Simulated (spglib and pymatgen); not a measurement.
Space group Cmc2₁ (No. 36); a = 4.6582 Å, b = 17.5208 Å, c = 7.2606 Å, α = β = γ = 90.00°

```json
[
 {"atom": "Yb", "site": "4a", "symmetry": "m..", "x": "0.0000", "y": "0.4790", "z": "0.2210"},
 {"atom": "Yb", "site": "4a", "symmetry": "m..", "x": "0.0000", "y": "0.6974", "z": "0.0307"},
 {"atom": "Cd", "site": "4a", "symmetry": "m..", "x": "0.0000", "y": "0.0986", "z": "0.3953"},
 {"atom": "Sb", "site": "4a", "symmetry": "m..", "x": "0.0000", "y": "0.3207", "z": "0.0120"},
 {"atom": "Sb", "site": "4a", "symmetry": "m..", "x": "0.0000", "y": "0.0680", "z": "0.9985"}
]
```

**Question.** List all atoms of the conventional cell.

**Answer.** 20 atoms, in fractional coordinates:

```json
[
 {"atom": "Yb", "x": "0.0000", "y": "0.4790", "z": "0.2210"},
 {"atom": "Yb", "x": "0.0000", "y": "0.5210", "z": "0.7210"},
 {"atom": "Yb", "x": "0.5000", "y": "0.0210", "z": "0.7210"},
 {"atom": "Yb", "x": "0.5000", "y": "0.9790", "z": "0.2210"},
 {"atom": "Yb", "x": "0.0000", "y": "0.3026", "z": "0.5307"},
 {"atom": "Yb", "x": "0.0000", "y": "0.6974", "z": "0.0307"},
 {"atom": "Yb", "x": "0.5000", "y": "0.1974", "z": "0.0307"},
 {"atom": "Yb", "x": "0.5000", "y": "0.8026", "z": "0.5307"},
 {"atom": "Cd", "x": "0.0000", "y": "0.0986", "z": "0.3953"},
 {"atom": "Cd", "x": "0.0000", "y": "0.9014", "z": "0.8953"},
 {"atom": "Cd", "x": "0.5000", "y": "0.4014", "z": "0.8953"},
 {"atom": "Cd", "x": "0.5000", "y": "0.5986", "z": "0.3953"},
 {"atom": "Sb", "x": "0.0000", "y": "0.3207", "z": "0.0120"},
 {"atom": "Sb", "x": "0.0000", "y": "0.6793", "z": "0.5120"},
 {"atom": "Sb", "x": "0.5000", "y": "0.1793", "z": "0.5120"},
 {"atom": "Sb", "x": "0.5000", "y": "0.8207", "z": "0.0120"},
 {"atom": "Sb", "x": "0.0000", "y": "0.0680", "z": "0.9985"},
 {"atom": "Sb", "x": "0.0000", "y": "0.9320", "z": "0.4985"},
 {"atom": "Sb", "x": "0.5000", "y": "0.4320", "z": "0.4985"},
 {"atom": "Sb", "x": "0.5000", "y": "0.5680", "z": "0.9985"}
]
```

Structure: Materials Project mp-569106, relaxed with DFT. Worked out with spglib and pymatgen to 0.01 Å.
